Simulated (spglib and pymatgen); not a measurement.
# TlCr2FeO8 in C2/m

```cif
data_Cr4Fe2O16Tl2
_chemical_formula_sum 'Cr4 Tl2 Fe2 O16'
_space_group_name_H-M_alt 'C2/m'
_space_group_IT_number 12
_space_group_name_Hall '-C 2y'
_cell_length_a 8.94739
_cell_length_b 5.56125
_cell_length_c 8.28753
_cell_angle_alpha 90.000
_cell_angle_beta 94.486
_cell_angle_gamma 90.000
loop_
_atom_site_label
_atom_site_type_symbol
_atom_site_symmetry_multiplicity
_atom_site_Wyckoff_symbol
_atom_site_fract_x
_atom_site_fract_y
_atom_site_fract_z
_atom_site_occupancy
Cr1 Cr 4 i 0.36893 0.00000 0.19414 1
Tl1 Tl 2 c 0.50000 0.50000 0.50000 1
Fe1 Fe 2 a 0.00000 0.00000 0.00000 1
O1 O 4 i 0.31500 0.00000 0.37748 1
O2 O 8 j 0.47348 0.24924 0.17089 1
O3 O 4 i 0.22234 0.00000 0.05835 1
```

Q: Describe the stacking of atomic layers parallel to (110) and the surface mesh of an ideal cut.

A: Surface mesh 5.267 Å × 8.288 Å, angle 93.8°, area 43.56 Å². The stacking repeats (up to a lateral shift) every 4.719 Å. Layers (atoms within 0.1 Å grouped), per mesh:

```
layer  height (Å)  atoms  formal charge  gap to next (Å)
-----  ----------  -----  -------------  ---------------
1            0.00     Cr             +6             0.25
2            0.25      O             -2             0.18
3            0.43      O             -2             0.25
4            0.69     O2             -4             1.05
5            1.74  Fe Tl             +4             1.05
6            2.79     O2             -4             0.25
7            3.05      O             -2             0.18
8            3.23      O             -2             0.25
9            3.48     Cr             +6             1.24
```

With formal charges Tl +1, Cr +6, Fe +3, O -2: the layers are charged, but a repeat unit that starts at layer 1 has no dipole, Tasker type II (non-polar for that cut).

Coordinates from mp-1208083 of the Materials Project (computed, not measured). By spglib and pymatgen, symprec 0.01 Å.
